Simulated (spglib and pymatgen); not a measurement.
Space group P4/mmm (No. 123); a = 4.2519 Å, b = 4.2519 Å, c = 7.9814 Å, α = 90.00°, β = 90.00°, γ = 90.00°

| atom | site | symmetry | x | y | z |
|---|---|---|---|---|---|
| Er | 2g | 4mm | 0.0000 | 0.0000 | 0.2598 |
| B | 1c | 4/mmm | 0.5000 | 0.5000 | 0.0000 |
| Pd | 2h | 4mm | 0.5000 | 0.5000 | 0.2615 |
| Pd | 2f | mmm. | 0.0000 | 0.5000 | 0.0000 |
| Pd | 2e | mmm. | 0.0000 | 0.5000 | 0.5000 |

The cell is strained by +2 % along [100]; perpendicular directions and fractional coordinates are kept.

Question: Give the symmetry of the changed crystal and its independent sites.

Answer: Orthorhombic, point group mmm (order 8, from 16), Pearson symbol oP9. Sites in one of the equivalent settings:

Space group Pmmm (No. 47); a = 4.252 Å, b = 4.337 Å, c = 7.981 Å, α = β = γ = 90.00°

```csv
atom,site,symmetry,x,y,z
Er,2q,mm2,0.0000,0.0000,0.2598
B,1f,mmm,0.5000,0.5000,0.0000
Pd,2t,mm2,0.5000,0.5000,0.2615
Pd,1e,mmm,0.0000,0.5000,0.0000
Pd,1b,mmm,0.5000,0.0000,0.0000
Pd,1g,mmm,0.0000,0.5000,0.5000
Pd,1d,mmm,0.5000,0.0000,0.5000
```

Structure: Materials Project mp-1225046, relaxed with DFT. Worked out with spglib and pymatgen to 0.01 Å.
